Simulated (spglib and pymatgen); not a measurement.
## CsScBr3 in P6₃/mmc

```cif
data_Br6Cs2Sc2
_chemical_formula_sum 'Cs2 Sc2 Br6'
_space_group_name_H-M_alt 'P63/mmc'
_space_group_IT_number 194
_space_group_name_Hall '-P 6c 2c'
_cell_length_a 7.90036
_cell_length_b 7.90036
_cell_length_c 6.24129
_cell_angle_alpha 90.000
_cell_angle_beta 90.000
_cell_angle_gamma 120.000
loop_
_atom_site_label
_atom_site_type_symbol
_atom_site_symmetry_multiplicity
_atom_site_Wyckoff_symbol
_atom_site_fract_x
_atom_site_fract_y
_atom_site_fract_z
_atom_site_occupancy
Cs1 Cs 2 c 0.33333 0.66667 0.25000 1
Sc1 Sc 2 a 0.00000 0.00000 0.00000 1
Br1 Br 6 h 0.33190 0.16595 0.25000 1
```

Question: Do the factor-group analysis of the Γ-point phonons.

Answer: Point group 6/mmm, 10 atoms in the primitive cell, 30 modes. Γ = A1g + A2g + 2B1g + E1g + 3E2g + 3A2u + B1u + 2B2u + 4E1u + 2E2u. Acoustic: A2u + E1u. IR active: 2A2u + 3E1u. Raman active: A1g + E1g + 3E2g. Silent: A2g + 2B1g + B1u + 2B2u + 2E2u. (Labels as in phonopy's character tables, standard setting.)

Structure: Materials Project mp-1213644, relaxed with DFT. (spglib and pymatgen; tolerance 0.01 Å.)
